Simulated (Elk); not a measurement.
Elk run on BaF₂ (Fm-3m, 3 atoms in the cell): self-consistent single point.

Method: Elk with PBE, all-electron FP-LAPW, Elk's shipped species files, APW+lo basis with extra local orbitals.

The change in words: lattice scaled by 0.98. Reference geometry:
```
CELL_PARAMETERS angstrom
      0.00000     3.15645     3.15645
      3.15645     0.00000     3.15645
      3.15645     3.15645     0.00000
ATOMIC_POSITIONS crystal
  Ba 0.00000 0.00000 0.00000
  F  0.25000 0.25000 0.25000
  F  0.75000 0.75000 0.75000
```

Reference input (self-consistent single point, DFT, PBE, all-electron FP-LAPW, Elk's shipped species files, APW+lo basis with extra local orbitals): xctype = 20; rgkmax = 8; stype = 0; swidth = 0.0001 Ha; ngridk = 5 5 5; tforce = true; gmaxvr = 18 1/bohr; lmaxapw = 10; lmaxo = 8; nxlo = 2; lorbcnd = true; lradstp = 2. This run's input differs from it in these lines:

```diff
@@ -46,3 +46,3 @@
 scale
-  8.435524501
+  8.266813744
```

Log, with long lists cut:

```
│ Self-consistent loop started │
│ Loop number : 1 │
 total energy                :     -8351.98501591
│ Loop number : 2 │
 total energy                :     -8351.86468018
RMS change in Kohn-Sham potential (target) :   0.6658776222     (  0.1000000000E-05)
Absolute change in total energy (target)   :   0.1203357293     (  0.1000000000E-03)
│ Loop number : 3 │
 total energy                :     -8351.36846314
RMS change in Kohn-Sham potential (target) :   0.6377199236     (  0.1000000000E-05)
Absolute change in total energy (target)   :   0.5263009776     (  0.1000000000E-03)
│ Loop number : 4 │
   [... lines left out ...]
Absolute change in total energy (target)   :   0.2730749275E-03 (  0.1000000000E-03)
│ Loop number : 15 │
 total energy                :     -8339.45973268
RMS change in Kohn-Sham potential (target) :   0.5208430079E-06 (  0.1000000000E-05)
Absolute change in total energy (target)   :   0.1724720623E-03 (  0.1000000000E-03)
│ Loop number : 16 │
 total energy                :     -8339.45974962
RMS change in Kohn-Sham potential (target) :   0.2594432930E-06 (  0.1000000000E-05)
Absolute change in total energy (target)   :   0.6006388321E-04 (  0.1000000000E-03)
Convergence targets achieved

│ Loop number : 17 │

Energies :
 Fermi                       :     0.442545092417E-01
 total energy                :     -8339.45975928

Density of states at Fermi energy :   0.8854231252E-05
 (states/Hartree/unit cell)

Estimated indirect band gap :   0.2528483111
 from k-point      7 to k-point      1
Estimated direct band gap   :   0.2563932405
 at k-point      1

Charges :
 core                        :    40.00000000
 valence                     :    34.00000000
 interstitial                :    2.250547975
 muffin-tins (core leakage)
  species :    1 (Ba)
   atom    1                 :    53.69744137     (  0.5309369861E-05)
  species :    2 (F)
   atom    1                 :    9.026005329     (  0.2846278768E-10)
   atom    2                 :    9.026005329     (  0.2846278768E-10)
   [... lines left out ...]
   total force               :     0.00000000    0.00000000    0.00000000
   total magnitude           :     0.00000000
  atom :    2
   Hellmann-Feynman          :    -0.00000000    0.00000000   -0.00000000
   IBS                       :     0.00000000   -0.00000000    0.00000000
   total force               :    -0.00000000   -0.00000000   -0.00000000
   total magnitude           :     0.00000000
```

The run converged in 17 iterations. The count includes the last loop, which Elk runs after its targets are met. Against the reference run the total energy is nearly the same (within 1 meV/atom) and the gap on the mesh goes from 6.607 to 6.880 eV.

The starting cell comes from a database of computed structures (which also holds hypothetical and non-ambient phases and stackings), without a prior relaxation at this level. Its lattice was rescaled by a random factor within 2.5 % of one. For this run, on top of that: lattice scaled by 0.98. Values depend on the basis (sphere radii, cutoffs, local orbitals), which need not be converged.
